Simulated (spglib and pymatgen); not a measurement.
Input:

```
Ge3Rh2Se3
1.0
    6.06245     3.50015     4.97855
   -6.06245     3.50015     4.97855
    0.00000    -7.00031     4.97855
Ge Rh Se
12 8 12
Direct
  0.33483   0.15053   0.99766
  0.66517   0.84947   0.00234
  0.99766   0.33483   0.15053
  0.00234   0.66517   0.84947
  0.15053   0.99766   0.33483
  0.84947   0.00234   0.66517
  0.83522   0.34901   0.49793
  0.16478   0.65099   0.50207
  0.49793   0.83522   0.34901
  0.50207   0.16478   0.65099
  0.34901   0.49793   0.83522
  0.65099   0.50207   0.16478
  0.24710   0.24710   0.24710
  0.75290   0.75290   0.75290
  0.74576   0.75143   0.25010
  0.25424   0.24857   0.74990
  0.25010   0.74576   0.75143
  0.74990   0.25424   0.24857
  0.75143   0.25010   0.74576
  0.24857   0.74990   0.25424
  0.14231   0.99997   0.64725
  0.85769   0.00003   0.35275
  0.64725   0.14231   0.99997
  0.35275   0.85769   0.00003
  0.99997   0.64725   0.14231
  0.00003   0.35275   0.85769
  0.14709   0.35832   0.49626
  0.85291   0.64168   0.50374
  0.49626   0.14709   0.35832
  0.50374   0.85291   0.64168
  0.35832   0.49626   0.14709
  0.64168   0.50374   0.85291
```

Q: Find the space group, the conventional cell and the occupied Wyckoff positions.

A: Trigonal, point group -3, Pearson symbol hR32; the primitive cell holds 32 atoms. Sites, in one of the equivalent choices of origin:

Space group R-3, hexagonal axes (No. 148); a = 12.1249 Å, b = 12.1249 Å, c = 14.9356 Å, α = 90.00°, β = 90.00°, γ = 120.00°

| atom | site | symmetry | x | y | z |
|---|---|---|---|---|---|
| Ge | 18f | 1 | 0.1738 | 0.1633 | 0.1610 |
| Ge | 18f | 1 | 0.1216 | 0.3922 | 0.2274 |
| Rh | 6c | 3. | 0.0000 | 0.0000 | 0.2471 |
| Rh | 18f | 1 | 0.1700 | 0.3343 | 0.0842 |
| Se | 18f | 1 | 0.3841 | 0.2632 | 0.2632 |
| Se | 18f | 1 | 0.0244 | 0.1868 | 0.3339 |

The structure is the DFT-relaxed one (GGA, GGA+U or r2SCAN) of Materials Project entry mp-976401. By spglib and pymatgen, symprec 0.01 Å.
